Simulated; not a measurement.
**Screened interactions in NbI2 (1T sheet)**

The cell holds 3 atoms: 1 Nb and 2 I. Cell: a = 3.685 Å, b = 3.685 Å, c = 30.818 Å, α = 90.0°, β = 90.0°, γ = 120.0°. Vacuum lies along c.

| Item | Value |
| --- | --- |
| method | DFT, PBE, plane waves, PAW (and 1 further level or step) |
| program | unnamed code |
| settings of one run | cutoff 420 eV, 6×6×1 k-mesh, smearing width 0.08 eV, default PAW, coordination {"Nb": "octahedral"}, magnetic state non-magnetic by constraint |
| cost | 5 runs, 15 min in all on 8 threads of Intel Xeon Platinum 8375C at 2.90GHz (Ice Lake), shared host (the runs of this entry) |
| notes | The program’s warnings: xc potential rough in thin density. The structure was relaxed with PBE. Limits: no spin-orbit coupling. The bands cross the Fermi level under this constraint, which need not be the crystal’s state: magnetic order, correlation or a lattice distortion may open a gap. |
| Nb t2g | U 2.35 eV, U′ 1.90 eV, J 0.20 eV, bare V 8.8 eV |
| Nb d | U 2.98 eV, U′ 2.50 eV, J 0.22 eV, bare V 9.5 eV |
| Nb t2g + anion p | U 2.84 eV, U′ 2.29 eV, J 0.25 eV, bare V 10.2 eV |
| Nb d + anion p | U 5.19 eV, U′ 4.52 eV, J 0.32 eV, bare V 11.7 eV |
| method | constrained RPA on non-magnetic PBE, 6×6×1 mesh, static; search for lower states off |

For Nb t2g, screening cuts the on-site interaction from 8.82 eV to 2.35 eV. U − 2J differs from U′ by +0.04 eV, so the Kanamori relation holds well.

[Runs of the session that timed out or met a known fault of the program may be left out.]

[Hosts, paths, dates, database ids (printed as entryN), source tags and the programs' standing remarks are cut or masked in the printed files.]
